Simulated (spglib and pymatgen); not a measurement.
Film: NaFeF3, Cmcm (No. 63), a = 3.1076 Å, b = 10.1349 Å, c = 7.3093 Å, α = β = γ = 90.00°.

Substrate: Pt, Fm-3m (No. 225), a = b = c = 3.9432 Å, α = β = γ = 90.00°; face (110).

Task: Find a small coincidence cell for low-index faces of NaFeF3 on Pt (110), and its misfit.

Result: Several could match; the one computed here: lattice matching after Zur and McGill, cells up to 250 Å², about 3 % in length and 1 % in angle, strain as put on the film; geometry alone, chemistry at the interface ignored.

```csv
film face,film meshes,substrate meshes,area (Å²),side 1 (Å),side 2 (Å),angle (°),strain 1 (%),strain 2 (%)
(100),none,–,–,–,–,–,–,–
(010),10,20,219.9,7.89,28.16,82.0,-0.7,-2.4
(001),9,13,142.9,11.83,12.15,83.8,-0.5,+1.3
(110),6,22,241.9,16.02,16.02,70.5,+3.0,+0.7
```

Pt: Coordinates from mp-126 of the Materials Project (computed, not measured).

Structure: Materials Project mp-1078217, relaxed with DFT. Analysis: spglib and pymatgen, 0.01 Å.
